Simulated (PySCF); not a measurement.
Gas-phase reaction: SiCl + Si2H6 + 2 Cl → 3 SiH2Cl

Method: PySCF energies plus ideal-gas RRHO corrections (1 bar). † marks an energy on the PBE0/def2-TZVP geometry and frequencies; other levels use their own. MP2 and CCSD(T) freeze the core. 6-31G* has spherical d functions here. Open shells (unrestricted): SiCl (multiplicity 2, electronic degeneracy 4), Cl (multiplicity 2, electronic degeneracy 6), SiH2Cl (multiplicity 2); the rest are closed-shell singlets. Spin-orbit splitting is ignored; it lowers the true energy and changes the entropy of SiCl, Cl. B3LYP is the form with VWN-RPA correlation. SiH2Cl: computed as isolated molecules; such fragments, hydroxides, amides, oligomers or adducts are transient or little studied in the gas. MP2 isn't extrapolated to the basis-set limit; its ΔH°(298 K) is -359.7 kJ in def2-SVP and -416.2 kJ in def2-TZVPP. CCSD(T) isn't extrapolated to the basis-set limit; its ΔH°(298 K) is -315.5 kJ in def2-SVP and -361.1 kJ in def2-TZVPP. The harmonic model lacks anharmonicity and excited electronic states, which grow with temperature; levels with a mode under 35 cm⁻¹ are left out. Internal rotation in Si2H6 is treated as a harmonic vibration of one conformer, which makes the entropy rough.

ΔH° and ΔS° at 298 K: B3LYP/def2-TZVP† -372 kJ, -63 J/K; CCSD(T)/def2-SVP† -315 kJ, -63 J/K; CCSD(T)/def2-TZVPP† -361 kJ, -63 J/K; HF/6-31G* -275 kJ, -62 J/K; HF/def2-TZVP† -316 kJ, -63 J/K; MP2/def2-SVP† -360 kJ, -63 J/K.

Question: With the heat capacities included, give log10 K (1 bar) at 500, 1200, 1400, 2000, 2500 K from B3LYP/def2-TZVP†, CCSD(T)/def2-SVP†, CCSD(T)/def2-TZVPP†, HF/6-31G*, HF/def2-TZVP†, MP2/def2-SVP†.

Answer: 
```
T (K)  B3LYP/def2-TZVP†  CCSD(T)/def2-SVP†  CCSD(T)/def2-TZVPP†  HF/6-31G*  HF/def2-TZVP†  MP2/def2-SVP†
-----  ----------------  -----------------  -------------------  ---------  -------------  -------------
500                35.5               29.6                 34.4       25.5           29.6           34.2
1200               12.5               10.0                 12.0        8.3           10.0           12.0
1400               10.1                8.0                  9.7        6.6            8.0            9.7
2000                5.8                4.3                  5.5        3.3            4.3            5.4
2500                3.7                2.5                  3.5        1.7            2.5            3.4
```
